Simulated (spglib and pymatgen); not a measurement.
Space group Cmcm (No. 63); a = 4.3440 Å, b = 11.3445 Å, c = 8.2314 Å, α = β = γ = 90.00°

| atom | site | symmetry | x | y | z |
|---|---|---|---|---|---|
| Sr | 4c | m2m | 0.0000 | 0.0522 | 0.7500 |
| Mg | 8f | m.. | 0.0000 | 0.6677 | 0.0603 |
| Pd | 4c | m2m | 0.0000 | 0.2288 | 0.2500 |

In the conventional cell, repeated periodically, the Sr atom at (0.0000, 0.0522, 0.7500) of the first cell is replaced by Sc; no atom relaxes.

**Question.** Give the symmetry of the changed crystal and its independent sites.

**Answer.** Orthorhombic, point group mm2 (order 4, from 8), Pearson symbol oP16. (No energy is implied.) Sites in one of the equivalent settings:

Space group Pmm2 (No. 25); a = 4.344 Å, b = 8.231 Å, c = 11.345 Å, α = 90.00°, β = 90.00°, γ = 90.00°

| atom | site | symmetry | x | y | z |
|---|---|---|---|---|---|
| Sc | 1a | mm2 | 0.0000 | 0.0000 | 0.9478 |
| Sr | 1d | mm2 | 0.5000 | 0.5000 | 0.5522 |
| Mg | 2g | m.. | 0.0000 | 0.1897 | 0.6677 |
| Mg | 2h | m.. | 0.5000 | 0.3103 | 0.8323 |
| Pd | 1c | mm2 | 0.5000 | 0.0000 | 0.7288 |
| Pd | 1b | mm2 | 0.0000 | 0.5000 | 0.7712 |
| Sr | 1c | mm2 | 0.5000 | 0.0000 | 0.4478 |
| Sr | 1b | mm2 | 0.0000 | 0.5000 | 0.0522 |
| Mg | 2h | m.. | 0.5000 | 0.1897 | 0.1677 |
| Mg | 2g | m.. | 0.0000 | 0.3103 | 0.3323 |
| Pd | 1a | mm2 | 0.0000 | 0.0000 | 0.2288 |
| Pd | 1d | mm2 | 0.5000 | 0.5000 | 0.2712 |

Coordinates from mp-1079853 of the Materials Project (computed, not measured). By spglib and pymatgen, symprec 0.01 Å.
